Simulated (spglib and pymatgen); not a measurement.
```cif
data_Ga4Gd6
_chemical_formula_sum 'Gd6 Ga4'
_space_group_name_H-M_alt 'P 1'
_space_group_IT_number 1
_cell_length_a 7.71561
_cell_length_b 7.71561
_cell_length_c 4.37356
_cell_angle_alpha 90.000
_cell_angle_beta 90.000
_cell_angle_gamma 90.000
loop_
_space_group_symop_operation_xyz
  'x, y, z'
loop_
_atom_site_label
_atom_site_type_symbol
_atom_site_fract_x
_atom_site_fract_y
_atom_site_fract_z
_atom_site_occupancy
Gd1 Gd 0.32669 0.17331 0.00000 1
Gd2 Gd 0.67331 0.82669 0.00000 1
Gd3 Gd 0.82669 0.32669 0.00000 1
Gd4 Gd 0.17331 0.67331 0.00000 1
Gd5 Gd 0.00000 0.00000 0.50000 1
Gd6 Gd 0.50000 0.50000 0.50000 1
Ga1 Ga 0.11911 0.38089 0.50000 1
Ga2 Ga 0.88089 0.61911 0.50000 1
Ga3 Ga 0.61911 0.11911 0.50000 1
Ga4 Ga 0.38089 0.88089 0.50000 1
```

Reduce this cell to its standard setting and name the space group.

Tetragonal, point group 4/mmm, Pearson symbol tP10; the primitive cell holds 10 atoms. Sites, in one of the equivalent choices of origin:

Space group P4/mbm (No. 127); a = b = 7.7156 Å, c = 4.3736 Å, α = β = γ = 90.00°

```csv
atom,site,symmetry,x,y,z
Gd,4g,m.2m,0.3267,0.1733,0.0000
Gd,2b,4/m..,0.5000,0.5000,0.5000
Ga,4h,m.2m,0.1191,0.3809,0.5000
```

Structure: Materials Project mp-1985644, relaxed with DFT. By spglib and pymatgen, symprec 0.01 Å.
